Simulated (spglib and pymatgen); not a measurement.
Total pair distribution g(r) of the ideal crystal, all pairs weighted alike, broadened by a Gaussian of σ = 0.08 Å:

```tsv
r (Å)	g(r)
0.6	0.00
0.7	0.02
0.8	0.42
0.9	2.35
1.0	2.79
1.1	0.71
1.2	0.04
1.3	0.00
1.4	0.00
1.5	0.00
1.6	0.00
1.7	0.00
1.8	0.00
1.9	0.00
2.0	0.00
2.1	0.06
2.2	0.84
2.3	2.79
2.4	2.60
2.5	1.04
2.6	0.95
2.7	2.02
2.8	1.91
2.9	1.34
3.0	1.18
3.1	1.07
3.2	0.66
3.3	0.25
3.4	0.71
3.5	1.66
3.6	1.61
3.7	0.69
3.8	0.21
3.9	0.35
4.0	0.45
4.1	0.49
4.2	0.77
4.3	1.14
4.4	1.44
4.5	1.58
4.6	1.31
4.7	0.91
4.8	0.74
4.9	1.11
5.0	1.54
5.1	1.17
5.2	0.97
5.3	1.13
5.4	1.34
5.5	1.16
5.6	0.83
5.7	0.92
5.8	0.97
5.9	0.55
6.0	0.45
```

### Question
Pick the candidate that matches the pair distribution.
A. CdH2O2, P-3m1 (No. 164), a = b = 3.5155 Å, c = 4.6430 Å, α = β = 90.00°, γ = 120.00°
B. CsHO, Cmc2₁ (No. 36), a = 4.3223 Å, b = 11.3827 Å, c = 4.5043 Å, α = β = γ = 90.00°
C. NiH2O2, P-3m1 (No. 164), a = b = 3.1251 Å, c = 4.4734 Å, α = β = 90.00°, γ = 120.00°
D. ErH3O3, P6₃/m (No. 176), a = b = 6.3269 Å, c = 3.4850 Å, α = β = 90.00°, γ = 120.00°

### Answer
D, ErH3O3, P6₃/m (No. 176), a = b = 6.3269 Å, c = 3.4850 Å, α = β = 90.00°, γ = 120.00°

Other candidates: CdH2O2, DFT-relaxed, Materials Project mp-625548; CsHO, DFT-relaxed, Materials Project mp-625136; NiH2O2, DFT-relaxed, Materials Project mp-27912.

The structure is the DFT-relaxed one (GGA, GGA+U or r2SCAN) of Materials Project entry mp-24645. Worked out with spglib and pymatgen to 0.01 Å.
